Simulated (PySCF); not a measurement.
Gas-phase reaction: 2 BH2Cl + 2 HCl = 2 BCl2 + 3 H2

Method: PySCF energies plus ideal-gas RRHO corrections (1 bar). † marks an energy on the PBE0/def2-TZVP geometry and frequencies; other levels use their own. MP2 freezes the core. Open shells (unrestricted): BCl2 (multiplicity 2); the rest are closed-shell singlets. BH2Cl: computed as isolated molecules; such fragments, hydroxides, amides, oligomers or adducts are transient or little studied in the gas. MP2 isn't extrapolated to the basis-set limit.

MP2/def2-SVP† gives ΔH°(298 K) = 261 kJ.

### Question
What do ωB97M-V/def2-TZVP†, PBE/def2-SVP, PBE/def2-TZVP† give?

### Answer
ωB97M-V/def2-TZVP†: 293 kJ; PBE/def2-SVP: 235 kJ; PBE/def2-TZVP†: 241 kJ. For scale, ΔH°(298 K) is 261 kJ at this level, 293 kJ at ωB97M-V/def2-TZVP†, and runs from 223 to 470 kJ over the 20 levels computed.
